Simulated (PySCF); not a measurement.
B(H)(NCO)(OH) (CH2BNO2), SMILES O=C=NBO.

Geometry: B3LYP-D3(BJ)/def2-SVP. Other conformers were not sampled.

Method: PySCF with B3LYP/def2-TZVP.

Symmetry labels are those of the subgroup Cs that the program uses (full group Cs).

Computed valence orbital energies around the gap with their symmetry:
| orbital | symmetry | energy (eV) |
|---|---|---|
| HOMO−7 | A' | -14.24 |
| HOMO−6 | A' | -13.27 |
| HOMO−5 | A" | -13.18 |
| HOMO−4 | A' | -11.71 |
| HOMO−3 | A" | -10.83 |
| HOMO−2 | A' | -10.43 |
| HOMO−1 | A" | -8.94 |
| HOMO | A' | -8.64 |
| LUMO | A" | -1.02 |
| LUMO+1 | A' | -0.02 |
| LUMO+2 | A' | 0.91 |
| LUMO+3 | A' | 1.01 |
